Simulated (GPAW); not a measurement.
# Work function of Ga2O2 monolayer at several levels

Wanted: work functions and dipole of Ga2O2 monolayer, with the cost of each level. Where a layer proves gapped, the work function hangs on where the smearing puts the Fermi level, and the band edges take its place.

Program: GPAW 26.7.0. Level of theory: GPAW, PAW setups; layer in a repeated cell with vacuum, relaxation of atoms and in-plane cell, in the first sound run; inputs show where later runs differ. Results are calculated unless marked as measured.

## 1. Set-up

The cell holds 4 atoms: 2 O and 2 Ga. Its edges and angles: a = 2.980 Å, b = 2.980 Å, c = 18.100 Å, α = 90.0°, β = 90.0°, γ = 120.0°. Vacuum lies along c.

## 2. Relaxation

The atoms are relaxed first, since the surface dipole, and with it the work function, follows the positions of the outer layers.

run.py reads:

```python
import json
import numpy as np
from ase import Atoms
from ase.filters import FrechetCellFilter
from ase.optimize import BFGS
from gpaw import GPAW, PW

slab = Atoms(
    ['O', 'Ga', 'Ga', 'O'],
    positions=[
        [-0.00000, 1.72027, 7.00000],
        [0.00000, 0.00000, 7.82992],
        [0.00000, 0.00000, 10.26992],
        [-0.00000, 1.72027, 11.09983]],
    cell=[[2.9796, 0.0, 0.0], [-1.4898, 2.58041, 0.0], [0.0, 0.0, 18.0998]],
    pbc=[True, True, True])

slab.calc = GPAW(mode=PW(600), xc='PBE', kpts={'size': (12, 12, 1), 'gamma': True},
                 occupations={'name': 'fermi-dirac', 'width': 0.05}, nbands='200%',
                 convergence={'density': 1e-05}, maxiter=200,
                 symmetry={'tolerance': 1e-3}, txt='slab.txt')
result = {}
# The in-plane cell is free; stress needs a cell that repeats along all three vectors
path = []
opt = BFGS(FrechetCellFilter(slab, mask=[1, 1, 0, 0, 0, 1]), maxstep=0.2)
opt.attach(lambda: path.append((slab.get_potential_energy(), slab.positions.tolist(), slab.get_forces().tolist())))
result['relaxed'] = bool(opt.run(fmax=0.02, steps=45))
result['path'] = path
result['cell'] = slab.cell.tolist()
print('in-plane lattice', slab.cell.cellpar().round(4)[[0, 1, 5]])
energy = slab.get_potential_energy()
fermi = slab.calc.get_fermi_level()
v = slab.calc.get_electrostatic_potential().mean((0, 1)) - fermi
n = slab.calc.get_pseudo_density().mean((0, 1))
L = slab.cell[2, 2]
z = np.arange(len(v)) * L / len(v)
low, high = slab.positions[:, 2].min(), slab.positions[:, 2].max()
below, above = np.interp([low - 4.8, high + 4.8], z, v)
slopes = [np.interp(x, z, np.gradient(v, z)) for x in (low - 4.8, high + 4.8)]
eps = np.array([[slab.calc.get_eigenvalues(k, s) for k in range(len(slab.calc.get_ibz_k_points()))]
                for s in range(slab.calc.get_number_of_spins())]) - fermi
top, bottom = eps[eps < 0].max(), eps[eps > 0].min()
dipole = slab.get_dipole_moment()[2]
print(f'energy {energy:.4f} eV, Fermi level {fermi:.4f} eV, dipole {dipole:.5f} e A')
print(f'potential 4.8 A off the faces, from the Fermi level: lower {below:.4f} eV, upper {above:.4f} eV')
print(f'slope of the potential there: lower {slopes[0]:.5f}, upper {slopes[1]:.5f} eV/A')
print(f'nearest levels on the mesh: {top:.4f} and {bottom:.4f} eV')
print('magnetic moment', round(slab.get_magnetic_moment(), 3))
result.update(energy=energy, fermi=fermi, dipole=dipole, below=below, above=above, slopes=slopes, edges=[top, bottom],
              z=z.tolist(), v=v.tolist(), n=n.tolist(), positions=slab.positions.tolist(),
              forces=slab.get_forces(apply_constraint=False).tolist(), moments=slab.get_magnetic_moments().tolist())
json.dump(result, open('result.json', 'w'))
```

Run with:

```console
$ OMP_NUM_THREADS=1 OPENBLAS_NUM_THREADS=1 python run.py
```

What it wrote:

```text
Step          Energy          fmax
BFGS:    0      -21.415954        1.193487
BFGS:    1      -21.467558        1.018311
BFGS:    2      -21.665806        0.274644
BFGS:    3      -21.678731        0.227960
BFGS:    4      -21.684893        0.143242
BFGS:    5      -21.687263        0.129544
BFGS:    6      -21.690001        0.177311
BFGS:    7      -21.693552        0.160399
BFGS:    8      -21.695824        0.076959
BFGS:    9      -21.697463        0.011930
in-plane lattice [  3.0992   3.0992 120.    ]
energy -21.6975 eV, Fermi level -2.2696 eV, dipole 0.00011 e A
potential 4.8 A off the faces, from the Fermi level: lower 6.2892 eV, upper 6.2872 eV
slope of the potential there: lower 0.00035, upper 0.00054 eV/A
nearest levels on the mesh: -0.9655 and 0.7709 eV
magnetic moment 0.0
```

Wall time 2.7 min (1 thread of Intel Xeon 6975P-C (Granite Rapids), shared host); peak memory 0.28 GiB.

This step gave:

```yaml
dipole_along_the_normal: 1.10e-4 e·Å
levels_nearest_the_fermi_level_on_the_mesh: -0.9655, 0.7709 eV from the Fermi level
```

Table of electrostatic potential energy of an electron (without an applied field's), less the Fermi level, planar mean by z:

z (Å), electrostatic potential energy of an electron (without an applied field's), less the Fermi level, planar mean (eV) and a bar from the least value:
```
      0.0        6.3 ##############################
      0.5        6.3 ##############################
      1.0        6.3 ##############################
      1.5        6.3 ##############################
      2.0        6.3 ##############################
      2.5        6.3 ##############################
      3.0        6.3 ##############################
      3.5        6.3 ##############################
      4.0        6.3 ##############################
      4.5        6.3 ##############################
      5.0        6.3 ##############################
      5.5        6.2 ##############################
      6.0        5.6 #############################
      6.5        1.9 ########################
      7.0      -12.1 ###
      7.5      -13.2 #
      8.0      -12.6 ##
      8.5       -2.3 #################
      9.0        1.8 #######################
      9.5       -0.9 ###################
     10.0      -10.5 #####
     10.5      -14.1 
     11.0      -13.2 #
     11.5        0.0 #####################
     12.0        5.3 #############################
     12.5        6.1 ##############################
     13.0        6.3 ##############################
     13.5        6.3 ##############################
     14.0        6.3 ##############################
     14.5        6.3 ##############################
     15.0        6.3 ##############################
     15.5        6.3 ##############################
     16.0        6.3 ##############################
     16.5        6.3 ##############################
     17.0        6.3 ##############################
     17.5        6.3 ##############################
     18.0        6.3 ##############################
```

The pseudo valence density, planar mean oscillates, so the rows of the table below give means over windows of 1.21 Å about each position, cut where the curve ends. Its maxima inside the range that stand out by 2 % of the span (Å: e/Å³): 7.1: 0.955, 8.3: 0.209, 9.8: 0.209, 11.0: 0.955. Its minima: 7.9: 0.0764, 9.1: 0.140, 10.2: 0.0764.

Table of pseudo valence density, planar mean by z; means over each step:

z (Å), pseudo valence density, planar mean (e/Å³) and a bar:
```
     3.02      0.000 
     4.23      0.000 
     5.45      0.014 #
     6.65      0.526 ##############################
     7.87      0.277 ################
     9.07      0.163 #########
    10.29      0.303 #################
    11.50      0.494 ############################
    12.71      0.012 #
    13.91      0.000 
    15.12      0.000
```

The relaxation lowered the energy of the cell by 0.282 eV (energies extrapolated to zero smearing; the optimiser's log prints free energies). The largest force left on a free atom is 0.012 eV/Å.

## 3. The slab's potential

With the geometry fixed, the planar mean of the potential gives the vacuum level on each side.

This step: GPAW, PAW setups; slab in vacuum (GPAW 26.7.0).

The cell differs from the one that the last finished run ended in (c 18.100 → 18.049 Å).

run.py, as its differences from that of step 2:

```diff
@@ -3,4 +3,2 @@
 from ase import Atoms
-from ase.filters import FrechetCellFilter
-from ase.optimize import BFGS
 from gpaw import GPAW, PW
@@ -10,22 +8,15 @@
     positions=[
-        [-0.00000, 1.72027, 7.00000],
-        [0.00000, 0.00000, 7.82992],
-        [0.00000, 0.00000, 10.26992],
-        [-0.00000, 1.72027, 11.09983]],
-    cell=[[2.9796, 0.0, 0.0], [-1.4898, 2.58041, 0.0], [0.0, 0.0, 18.0998]],
-    pbc=[True, True, True])
+        [-0.00000, 1.78931, 7.00000],
+        [-0.00000, 0.00000, 7.76774],
+        [-0.00000, 0.00000, 10.28125],
+        [-0.00000, 1.78931, 11.04898]],
+    cell=[[3.09919, 0.0, 0.0], [-1.54959, 2.68398, 0.0], [0.0, 0.0, 18.049]],
+    pbc=[True, True, False])
 
-slab.calc = GPAW(mode=PW(600), xc='PBE', kpts={'size': (12, 12, 1), 'gamma': True},
+slab.calc = GPAW(mode=PW(500), xc='PBE', kpts={'size': (12, 12, 1), 'gamma': True},
                  occupations={'name': 'fermi-dirac', 'width': 0.05}, nbands='200%',
                  convergence={'density': 1e-05}, maxiter=200,
+                 poissonsolver={'dipolelayer': 'xy'},
                  symmetry={'tolerance': 1e-3}, txt='slab.txt')
 result = {}
-# The in-plane cell is free; stress needs a cell that repeats along all three vectors
-path = []
-opt = BFGS(FrechetCellFilter(slab, mask=[1, 1, 0, 0, 0, 1]), maxstep=0.2)
-opt.attach(lambda: path.append((slab.get_potential_energy(), slab.positions.tolist(), slab.get_forces().tolist())))
-result['relaxed'] = bool(opt.run(fmax=0.02, steps=45))
-result['path'] = path
-result['cell'] = slab.cell.tolist()
-print('in-plane lattice', slab.cell.cellpar().round(4)[[0, 1, 5]])
 energy = slab.get_potential_energy()
```

What it wrote:

```text
energy -21.0251 eV, Fermi level -2.2608 eV, dipole -0.00042 e A
potential 4.8 A off the faces, from the Fermi level: lower 6.2906 eV, upper 6.2942 eV
slope of the potential there: lower -0.00037, upper 0.00037 eV/A
nearest levels on the mesh: -0.9556 and 0.7613 eV
magnetic moment 0.0
```

Elapsed: 11 s, on 1 thread; peak memory 0.19 GiB.

This step gave:

- dipole along the normal: -4.24e-4 e·Å
- levels nearest the Fermi level on the mesh: -0.9556, 0.7613 eV from the Fermi level
- upper work function: 6.294 eV
- lower work function: 6.291 eV
- upper ionisation energy: 7.250 eV

Table of electrostatic potential energy of an electron (without an applied field's), less the Fermi level, planar mean by z:

| z (Å) | electrostatic potential energy of an electron (without an applied field's), less the Fermi level, planar mean (eV) |
| --- | --- |
| 0.0 | 6.29 |
| 0.5 | 6.29 |
| 1.0 | 6.29 |
| 1.5 | 6.29 |
| 2.0 | 6.29 |
| 2.5 | 6.29 |
| 3.0 | 6.29 |
| 3.5 | 6.29 |
| 4.0 | 6.29 |
| 4.5 | 6.28 |
| 5.0 | 6.26 |
| 5.5 | 6.15 |
| 6.0 | 5.52 |
| 6.5 | 1.53 |
| 7.0 | -12.5 |
| 7.5 | -13.4 |
| 8.0 | -12.1 |
| 8.5 | -1.87 |
| 9.0 | 1.79 |
| 9.5 | -1.16 |
| 10.0 | -11.0 |
| 10.5 | -13.9 |
| 11.0 | -13.2 |
| 11.5 | 0.569 |
| 12.0 | 5.37 |
| 12.5 | 6.13 |
| 13.0 | 6.26 |
| 13.5 | 6.29 |
| 14.0 | 6.29 |
| 14.5 | 6.29 |
| 15.0 | 6.29 |
| 15.5 | 6.29 |
| 16.0 | 6.29 |
| 16.5 | 6.29 |
| 17.0 | 6.29 |
| 17.5 | 6.29 |

The pseudo valence density, planar mean oscillates, so the rows of the table below give means over windows of 1.32 Å about each position, cut where the curve ends. Its maxima inside the range that stand out by 2 % of the span (Å: e/Å³): 7.0: 0.932, 8.3: 0.212, 9.8: 0.212, 11.1: 0.932. Its minima: 7.9: 0.0751, 9.0: 0.139, 10.2: 0.0751.

Pseudo valence density, planar mean against z; means over each step:

| z (Å) | pseudo valence density, planar mean (e/Å³) |
| --- | --- |
| 3.30 | 1.3e-5 |
| 4.62 | 9.4e-4 |
| 5.94 | 0.109 |
| 7.26 | 0.571 |
| 8.58 | 0.162 |
| 9.90 | 0.180 |
| 11.22 | 0.593 |
| 12.54 | 0.0227 |
| 13.86 | 2.2e-4 |
| 15.18 | 4.1e-6 |

Force by atom:

| atom | x (eV/Å) | y (eV/Å) | z (eV/Å) | size |
| --- | --- | --- | --- | --- |
| O1 | 0.0000 | 0.0000 | -0.0651 | 0.0651 |
| Ga2 | 0.0000 | 0.0000 | 0.0357 | 0.0357 |
| Ga3 | 0.0000 | 0.0000 | -0.0357 | 0.0357 |
| O4 | 0.0000 | 0.0000 | 0.0651 | 0.0651 |

The layer is gapped, so the Fermi level lies somewhere inside the gap, set by smearing and numerics, and these work functions are no property of the material; the band edges below the vacuum level are. The potential is flat to 3.7e-4 eV/Å where it is read, so the vacuum is wide enough.

## 4. Self-consistent run: xc = "RPBE"

The same geometry under RPBE, to see how far the functional moves the levels against the vacuum.

run.py, as its differences from that of step 3:

```diff
@@ -15,3 +15,3 @@
 
-slab.calc = GPAW(mode=PW(500), xc='PBE', kpts={'size': (12, 12, 1), 'gamma': True},
+slab.calc = GPAW(mode=PW(500), xc='RPBE', kpts={'size': (12, 12, 1), 'gamma': True},
                  occupations={'name': 'fermi-dirac', 'width': 0.05}, nbands='200%',
```

What it wrote:

```text
energy -19.6548 eV, Fermi level -2.0873 eV, dipole -0.00042 e A
potential 4.8 A off the faces, from the Fermi level: lower 6.1177 eV, upper 6.1212 eV
slope of the potential there: lower -0.00037, upper 0.00037 eV/A
nearest levels on the mesh: -0.9926 and 0.7955 eV
magnetic moment 0.0
```

Wall time 11 s (1 thread); peak memory 0.19 GiB.

Numbers from this step:

```yaml
dipole_along_the_normal: -4.23e-4 e·Å
levels_nearest_the_fermi_level_on_the_mesh: -0.9926, 0.7955 eV from the Fermi level
upper_work_function: 6.121 eV
lower_work_function: 6.118 eV
upper_ionisation_energy: 7.114 eV
```

Electrostatic potential energy of an electron (without an applied field's), less the Fermi level, planar mean against z:

| z (Å) | electrostatic potential energy of an electron (without an applied field's), less the Fermi level, planar mean (eV) |
| --- | --- |
| 0 | 6.12 |
| 1 | 6.12 |
| 2 | 6.12 |
| 3 | 6.12 |
| 4 | 6.12 |
| 5 | 6.09 |
| 6 | 5.34 |
| 7 | -12.6 |
| 8 | -12.3 |
| 9 | 1.63 |
| 10 | -11.2 |
| 11 | -13.3 |
| 12 | 5.19 |
| 13 | 6.09 |
| 14 | 6.12 |
| 15 | 6.12 |
| 16 | 6.12 |
| 17 | 6.12 |

Pseudo valence density, planar mean against z:

| z (Å) | pseudo valence density, planar mean (e/Å³) |
| --- | --- |
| 0.00 | 0 |
| 0.56 | 0 |
| 0.94 | 0 |
| 1.50 | 9.3e-7 |
| 1.88 | 1.1e-6 |
| 2.44 | 1.2e-6 |
| 2.82 | 2.7e-6 |
| 3.38 | 1.1e-5 |
| 3.95 | 5.5e-5 |
| 4.32 | 1.7e-4 |
| 4.89 | 0.00111 |
| 5.26 | 0.00386 |
| 5.83 | 0.0285 |
| 6.20 | 0.119 |
| 6.77 | 0.740 |
| 7.33 | 0.700 |
| 7.71 | 0.127 |
| 8.27 | 0.211 |
| 8.65 | 0.167 |
| 9.21 | 0.146 |
| 9.59 | 0.199 |
| 10.15 | 0.0752 |
| 10.53 | 0.380 |
| 11.09 | 0.932 |
| 11.66 | 0.241 |
| 12.03 | 0.0584 |
| 12.60 | 0.00747 |
| 12.97 | 0.00210 |
| 13.54 | 3.3e-4 |
| 13.91 | 9.2e-5 |
| 14.48 | 1.5e-5 |
| 15.04 | 3.6e-6 |
| 15.42 | 1.8e-6 |
| 15.98 | 0 |
| 16.36 | 0 |
| 16.92 | 0 |
| 17.30 | 0 |
| 17.86 | 0 |

Force by atom:

| atom | x (eV/Å) | y (eV/Å) | z (eV/Å) | size |
| --- | --- | --- | --- | --- |
| O1 | 0.000 | 0.000 | -0.289 | 0.289 |
| Ga2 | 0.000 | 0.000 | 0.115 | 0.115 |
| Ga3 | 0.000 | 0.000 | -0.115 | 0.115 |
| O4 | 0.000 | 0.000 | 0.289 | 0.289 |

The highest filled level lies 0.993 eV under the Fermi level, so the ionisation energy from the upper face is 6.121 + 0.993 = 7.114 eV, against 7.250 eV in the base run.

## 5. Self-consistent run: xc = "vdW-DF2"

The same geometry under vdW-DF2, to see how far the functional moves the levels against the vacuum (the van der Waals functionals take revPBE setups).

run.py, as its differences from that of step 4:

```diff
@@ -15,3 +15,3 @@
 
-slab.calc = GPAW(mode=PW(500), xc='RPBE', kpts={'size': (12, 12, 1), 'gamma': True},
+slab.calc = GPAW(mode=PW(500), xc='vdW-DF2', kpts={'size': (12, 12, 1), 'gamma': True},
                  occupations={'name': 'fermi-dirac', 'width': 0.05}, nbands='200%',
```

What it wrote:

```text
energy -163.4231 eV, Fermi level -2.6686 eV, dipole -0.00042 e A
potential 4.8 A off the faces, from the Fermi level: lower 6.8617 eV, upper 6.8652 eV
slope of the potential there: lower -0.00048, upper 0.00048 eV/A
nearest levels on the mesh: -0.9447 and 0.7624 eV
magnetic moment 0.0
```

Wall time 18 s (1 thread); peak memory 0.32 GiB.

This step gave:

| Item | Value |
| --- | --- |
| levels nearest the Fermi level on the mesh | -0.9447, 0.7624 eV from the Fermi level |
| upper work function | 6.865 eV |
| lower work function | 6.862 eV |
| upper ionisation energy | 7.810 eV |

The electrostatic potential energy of an electron (without an applied field's), less the Fermi level, planar mean by z:

| z (Å) | electrostatic potential energy of an electron (without an applied field's), less the Fermi level, planar mean (eV) |
| --- | --- |
| 0.0 | 6.86 |
| 0.5 | 6.86 |
| 1.0 | 6.86 |
| 1.5 | 6.86 |
| 2.0 | 6.86 |
| 2.5 | 6.86 |
| 3.0 | 6.86 |
| 3.5 | 6.86 |
| 4.0 | 6.86 |
| 4.5 | 6.85 |
| 5.0 | 6.82 |
| 5.5 | 6.69 |
| 6.0 | 5.99 |
| 6.5 | 1.89 |
| 7.0 | -12.2 |
| 7.5 | -13.3 |
| 8.0 | -12.2 |
| 8.5 | -2.06 |
| 9.0 | 1.53 |
| 9.5 | -1.37 |
| 10.0 | -11.1 |
| 10.5 | -13.8 |
| 11.0 | -12.9 |
| 11.5 | 0.927 |
| 12.0 | 5.83 |
| 12.5 | 6.66 |
| 13.0 | 6.82 |
| 13.5 | 6.85 |
| 14.0 | 6.86 |
| 14.5 | 6.86 |
| 15.0 | 6.86 |
| 15.5 | 6.87 |
| 16.0 | 6.87 |
| 16.5 | 6.87 |
| 17.0 | 6.87 |
| 17.5 | 6.87 |

The highest filled level lies 0.945 eV under the Fermi level, so the ionisation energy from the upper face is 6.865 + 0.945 = 7.810 eV, against 7.250 eV in the base run.

## 6. OptPBE vdW: xc = "optPBE-vdW"

The same geometry under optPBE-vdW, to see how far the functional moves the levels against the vacuum (the van der Waals functionals take revPBE setups).

run.py, as its differences from that of step 5:

```diff
@@ -15,3 +15,3 @@
 
-slab.calc = GPAW(mode=PW(500), xc='vdW-DF2', kpts={'size': (12, 12, 1), 'gamma': True},
+slab.calc = GPAW(mode=PW(500), xc='optPBE-vdW', kpts={'size': (12, 12, 1), 'gamma': True},
                  occupations={'name': 'fermi-dirac', 'width': 0.05}, nbands='200%',
```

What it wrote:

```text
energy -48.2252 eV, Fermi level -2.4424 eV, dipole -0.00042 e A
potential 4.8 A off the faces, from the Fermi level: lower 6.5453 eV, upper 6.5488 eV
slope of the potential there: lower -0.00038, upper 0.00038 eV/A
nearest levels on the mesh: -0.9844 and 0.7942 eV
magnetic moment 0.0
```

Wall time 17 s (1 thread); peak memory 0.32 GiB.

This step gave:

* levels nearest the Fermi level on the mesh: -0.9844, 0.7942 eV from the Fermi level
* upper work function: 6.549 eV
* lower work function: 6.545 eV
* upper ionisation energy: 7.533 eV

Electrostatic potential energy of an electron (without an applied field's), less the Fermi level, planar mean against z:

| z (Å) | electrostatic potential energy of an electron (without an applied field's), less the Fermi level, planar mean (eV) |
| --- | --- |
| 0.0 | 6.55 |
| 0.5 | 6.55 |
| 1.0 | 6.55 |
| 1.5 | 6.55 |
| 2.0 | 6.55 |
| 2.5 | 6.55 |
| 3.0 | 6.54 |
| 3.5 | 6.54 |
| 4.0 | 6.54 |
| 4.5 | 6.54 |
| 5.0 | 6.51 |
| 5.5 | 6.39 |
| 6.0 | 5.72 |
| 6.5 | 1.68 |
| 7.0 | -12.4 |
| 7.5 | -13.4 |
| 8.0 | -12.1 |
| 8.5 | -1.93 |
| 9.0 | 1.71 |
| 9.5 | -1.23 |
| 10.0 | -11.1 |
| 10.5 | -13.8 |
| 11.0 | -13.1 |
| 11.5 | 0.714 |
| 12.0 | 5.56 |
| 12.5 | 6.36 |
| 13.0 | 6.51 |
| 13.5 | 6.54 |
| 14.0 | 6.55 |
| 14.5 | 6.55 |
| 15.0 | 6.55 |
| 15.5 | 6.55 |
| 16.0 | 6.55 |
| 16.5 | 6.55 |
| 17.0 | 6.55 |
| 17.5 | 6.55 |

The highest filled level lies 0.984 eV under the Fermi level, so the ionisation energy from the upper face is 6.549 + 0.984 = 7.533 eV, against 7.250 eV in the base run.

## 7. Self-consistent run: xc = "revPBE"

The same geometry under revPBE, to see how far the functional moves the levels against the vacuum.

run.py, as its differences from that of step 6:

```diff
@@ -15,3 +15,3 @@
 
-slab.calc = GPAW(mode=PW(500), xc='optPBE-vdW', kpts={'size': (12, 12, 1), 'gamma': True},
+slab.calc = GPAW(mode=PW(500), xc='revPBE', kpts={'size': (12, 12, 1), 'gamma': True},
                  occupations={'name': 'fermi-dirac', 'width': 0.05}, nbands='200%',
```

What it wrote:

```text
energy -19.8445 eV, Fermi level -2.1084 eV, dipole -0.00042 e A
potential 4.8 A off the faces, from the Fermi level: lower 6.1284 eV, upper 6.1320 eV
slope of the potential there: lower -0.00037, upper 0.00037 eV/A
nearest levels on the mesh: -0.9866 and 0.7923 eV
magnetic moment 0.0
```

Elapsed: 11 s, on 1 thread; peak memory 0.2 GiB.

Numbers from this step:

* levels nearest the Fermi level on the mesh: -0.9866, 0.7923 eV from the Fermi level
* upper work function: 6.132 eV
* lower work function: 6.128 eV
* upper ionisation energy: 7.119 eV

Electrostatic potential energy of an electron (without an applied field's), less the Fermi level, planar mean against z:

| z (Å) | electrostatic potential energy of an electron (without an applied field's), less the Fermi level, planar mean (eV) |
| --- | --- |
| 0.0 | 6.13 |
| 0.5 | 6.13 |
| 1.0 | 6.13 |
| 1.5 | 6.13 |
| 2.0 | 6.13 |
| 2.5 | 6.13 |
| 3.0 | 6.13 |
| 3.5 | 6.13 |
| 4.0 | 6.13 |
| 4.5 | 6.12 |
| 5.0 | 6.10 |
| 5.5 | 5.99 |
| 6.0 | 5.36 |
| 6.5 | 1.39 |
| 7.0 | -12.6 |
| 7.5 | -13.6 |
| 8.0 | -12.2 |
| 8.5 | -2.00 |
| 9.0 | 1.67 |
| 9.5 | -1.29 |
| 10.0 | -11.2 |
| 10.5 | -14.0 |
| 11.0 | -13.3 |
| 11.5 | 0.435 |
| 12.0 | 5.21 |
| 12.5 | 5.97 |
| 13.0 | 6.10 |
| 13.5 | 6.12 |
| 14.0 | 6.13 |
| 14.5 | 6.13 |
| 15.0 | 6.13 |
| 15.5 | 6.13 |
| 16.0 | 6.13 |
| 16.5 | 6.13 |
| 17.0 | 6.13 |
| 17.5 | 6.13 |

The highest filled level lies 0.987 eV under the Fermi level, so the ionisation energy from the upper face is 6.132 + 0.987 = 7.119 eV, against 7.250 eV in the base run.

(Part 1 of 2 ends here.)

[Logs are printed without paths, hosts, clocks, repeated set-up lines and the standing remarks that a program may print on its own settings, such as how far it seeks lower states.]

[Hosts, paths, dates, database ids (printed as entryN), source tags and the programs' standing remarks are cut or masked in the printed files.]
